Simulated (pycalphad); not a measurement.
Computed with pycalphad from the COST 507 light-alloy database (1999), at 1 atm. These are 1990s assessments: newer ones move some temperatures and phases. Phase fractions are per mole of atoms. Diffusion is slow at the low end, where real alloys seldom reach equilibrium.

Problem. Give the equilibrium state of Al-2.55Zn (at.%) at 375 K.

Solution. FCC_A1, fraction 0.993, with 1.9 Zn at.%; HCP_ZN, fraction 0.007, with 99.88 Zn at.%.

FCC_A1 is fcc; HCP_ZN is hcp (Zn).
